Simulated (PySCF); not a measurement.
Gas-phase reaction: 4 SiCl₃ + SiF₄ ⇌ 4 SiCl₃F + Si

Method: PySCF energies (xtb for GFN2) plus ideal-gas RRHO corrections (1 bar). † marks an energy on the PBE0/def2-TZVP geometry and frequencies; other levels use their own. CCSD(T) freezes the core. 6-31G* has spherical d functions here. Open shells (unrestricted): SiCl₃ (multiplicity 2), Si (multiplicity 3, electronic degeneracy 9); the rest are closed-shell singlets. GFN2 has no spin-polarisation term. Spin-orbit splitting is ignored; it lowers the true energy and changes the entropy of Si. B3LYP is the form with VWN-RPA correlation. CCSD(T) isn't extrapolated to the basis-set limit; its ΔH°(298 K) is -265.9 kJ in def2-SVP and -240.4 kJ in def2-TZVPP. The harmonic model lacks anharmonicity and excited electronic states, which grow with temperature; levels with a mode under 35 cm⁻¹ are left out.

ΔH° and ΔS° at 298 K: B3LYP/6-31G* -191 kJ, -73 J/K; BLYP/def2-TZVP† -141 kJ, -69 J/K; CCSD(T)/def2-SVP† -266 kJ, -69 J/K; GFN2-xTB -80 kJ, -63 J/K; HF/def2-TZVP† -175 kJ, -69 J/K; M06-2X/def2-TZVP† -176 kJ, -69 J/K.

Q: With the heat capacities included, give log10 K (1 bar) at 600, 1000, 1800, 2000, 2500 K from B3LYP/6-31G*, BLYP/def2-TZVP†, CCSD(T)/def2-SVP†, GFN2-xTB, HF/def2-TZVP†, M06-2X/def2-TZVP†.

A: 
```tsv
T (K)	B3LYP/6-31G*	BLYP/def2-TZVP†	CCSD(T)/def2-SVP†	GFN2-xTB	HF/def2-TZVP†	M06-2X/def2-TZVP†
600	12.9	8.8	19.7	3.8	11.7	11.9
1000	6.4	4.0	10.6	1.2	5.8	5.9
1800	2.3	1.0	4.7	-0.3	2.0	2.1
2000	1.8	0.7	4.0	-0.5	1.6	1.6
2500	0.9	0.1	2.7	-0.8	0.8	0.8
```
